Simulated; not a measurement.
## SiGe in Fm-3m

Space group Fm-3m (No. 225); a = b = c = 5.2015 Å, α = β = γ = 90.00°

| atom | site | symmetry | x | y | z |
|---|---|---|---|---|---|
| Ge | 4b | m-3m | 0.5000 | 0.5000 | 0.5000 |
| Si | 4a | m-3m | 0.0000 | 0.0000 | 0.0000 |

### Question
What layers does a cut along (110) meet, and what is the surface unit cell?

### Answer
Surface mesh 3.678 Å × 5.202 Å, angle 90.0°, area 19.13 Å². The stacking repeats (up to a lateral shift) every 1.839 Å. Layers (atoms within 0.1 Å grouped), per mesh:

```
layer  height (Å)  atoms  gap to next (Å)
-----  ----------  -----  ---------------
1            0.00  Ge Si             1.84
```

Cell and atoms are relaxed ones (r2SCAN, not spin-polarised, no dispersion term). These elements were put into this structure type; it need not be a real phase. Analysis: spglib and pymatgen, 0.01 Å.
